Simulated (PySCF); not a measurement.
One ligand Y is varied and pulled off as a radical: Zn(F)1–Y. Gas-phase values, no solvent. One relaxed conformer stands for each flexible species; it need not be the lowest. Multiplicities are imposed; where one is given, others were not computed. All members: neutral, multiplicity 1. Level: TPSSh-D3(BJ)/def2-TZVP // PBE-D3(BJ)/def2-SVP (PySCF), beside PBE-D3(BJ)/def2-TZVP // PBE-D3(BJ)/def2-SVP (PySCF) at the same geometries.  Orbital energies are measured against the vacuum level.

| species | LUMO, PBE (eV) | LUMO, TPSSh-D3(BJ) (eV) |
|---|---|---|
| [Zn(F)2] | -3.00 | -2.40 |
| [Zn(F)(Br)] | -2.86 | -2.31 |
| [Zn(F)(Cl)] | -2.85 | -2.27 |
| [Zn(F)(OH)] | -2.49 | withheld |
| [Zn(F)(NH2)] | -1.96 | -1.43 |
| [Zn(F)(CH3)] | -1.39 | -0.88 |

Fit y = a + b·x, y being the LUMO at the first level, to the 5 complete rows by least squares, with x = the PBE value in eV. Give a, b and the rms residual, and predict the withheld value.

Means of the 5 rows: x̄ = -2.412, ȳ = -1.858 eV. Σ(x − x̄)² = 1.9871 and Σ(x − x̄)(y − ȳ) = 1.8946, so b = 0.953 and a = ȳ − b·x̄ = 0.441 eV. The rms residual is 0.014 eV. At x = -2.49 the line gives -1.93 eV. The run for [Zn(F)(OH)] gave -1.92 eV, so the line is off by 0.01 eV, within twice the rms residual.

Codes: PySCF.
